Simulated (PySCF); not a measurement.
Gas-phase reaction: SnH4 + F ⇌ SnH3F + H

Method: PySCF energies (xtb for GFN2) plus ideal-gas RRHO corrections (1 bar). † marks an energy on the PBE0/def2-TZVP geometry and frequencies; other levels use their own. MP2 and CCSD(T) freeze the core. Open shells (unrestricted): F (multiplicity 2, electronic degeneracy 6), H (multiplicity 2); the rest are closed-shell singlets. GFN2 has no spin-polarisation term. Spin-orbit splitting is ignored; it lowers the true energy and changes the entropy of F. B3LYP is the form with VWN-RPA correlation. Sn: scalar-relativistic def2 core potential, no spin-orbit coupling. SnH3F: computed as isolated molecules; such fragments, hydroxides, amides, oligomers or adducts are transient or little studied in the gas. MP2 isn't extrapolated to the basis-set limit; its ΔH°(298 K) is -183.2 kJ in def2-SVP and -199.6 kJ in def2-TZVPP. CCSD(T) isn't extrapolated to the basis-set limit; its ΔH°(298 K) is -141.1 kJ in def2-SVP and -157.7 kJ in def2-TZVPP. The harmonic model lacks anharmonicity and excited electronic states, which grow with temperature; levels with a mode under 35 cm⁻¹ are left out.

| level | ΔE electronic, kJ | ΔH°(298 K), kJ | ΔS°(298 K), J/K | ΔG°(1000 K), kJ |
|---|---|---|---|---|
| B3LYP/def2-TZVP† | -156 | -165 | -10 | -159 |
| BLYP/def2-TZVP† | -173 | -183 | -10 | -177 |
| CCSD(T)/def2-SVP† | -132 | -141 | -10 | -135 |
| GFN2-xTB | -69 | -84 | -4 | -86 |
| M06-2X/def2-TZVP† | -183 | -192 | -10 | -186 |
| MP2/def2-SVP† | -174 | -183 | -10 | -177 |
| MP2/def2-TZVPP† | -190 | -200 | -10 | -194 |
| PBE/def2-TZVP† | -187 | -196 | -10 | -190 |
| PBE0/def2-SVP† | -144 | -154 | -10 | -148 |
| LDA/def2-TZVP† | -220 | -230 | -10 | -224 |
ΔH° is lowest at LDA/def2-TZVP† and highest at GFN2-xTB. No reference value is set beside these.
